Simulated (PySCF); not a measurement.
Gas-phase reaction: Si2O2 + 2 O = 2 SiO2

Computed with PySCF and rigid-rotor harmonic-oscillator thermochemistry at 1 bar. † marks an energy on the PBE0/def2-TZVP geometry and frequencies; other levels use their own. 6-31G* has spherical d functions here. Open shells (unrestricted): O (multiplicity 3); the rest are closed-shell singlets. Spin-orbit splitting is ignored; it lowers the true energy and changes the entropy of O. Si2O2: computed as isolated molecules; such fragments, hydroxides, amides, oligomers or adducts are transient or little studied in the gas.

ωB97X-V/def2-TZVP† gives ΔH°(298 K) = -599 kJ.

Q: What do ωB97M-V/def2-TZVP†, HF/6-31G*, LDA/def2-TZVP† give?

A: ωB97M-V/def2-TZVP†: -592 kJ; HF/6-31G*: -28 kJ; LDA/def2-TZVP†: -846 kJ. For scale, ΔH°(298 K) is -599 kJ at this level, -592 kJ at ωB97M-V/def2-TZVP†, and runs from -1942 to -28 kJ over the 20 levels computed.
